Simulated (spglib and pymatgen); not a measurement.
# Ba4(Sn3Bi)3: a form to analyse

Space group P6₃/mmc (No. 194); a = b = 7.426 Å, c = 22.293 Å, α = β = 90.00°, γ = 120.00°

| atom | site | symmetry | x | y | z |
|---|---|---|---|---|---|
| Ba | 4f | 3m. | 0.3333 | 0.6667 | 0.1357 |
| Ba | 2a | -3m. | 0.0000 | 0.0000 | 0.0000 |
| Ba | 2b | -6m2 | 0.0000 | 0.0000 | 0.2500 |
| Sn | 12k | .m. | 0.3946 | 0.1973 | 0.1246 |
| Sn | 6h | mm2 | 0.5315 | 0.0629 | 0.2500 |
| Bi | 6g | .2/m. | 0.5000 | 0.5000 | 0.5000 |

Primitive lattice vectors (Å):
```
 7.4261   0.0000   0.0000
-3.7130   6.4312   0.0000
 0.0000   0.0000  22.2925
```

Q: Give the reciprocal lattice vectors (with 2π) and the volume of the Brillouin zone.

A: rows in 1/Å:
```
0.8461  0.4885  0.0000
0.0000  0.9770  0.0000
0.0000  0.0000  0.2819
```

Zone volume 0.2330 Å⁻³.

Q: How many irreducible k-points remain of a Γ-centred 5×5×2 mesh, with time reversal?

A: 10 of 50.

Coordinates from mp-1214568 of the Materials Project (computed, not measured). Analysis: spglib and pymatgen, 0.01 Å.
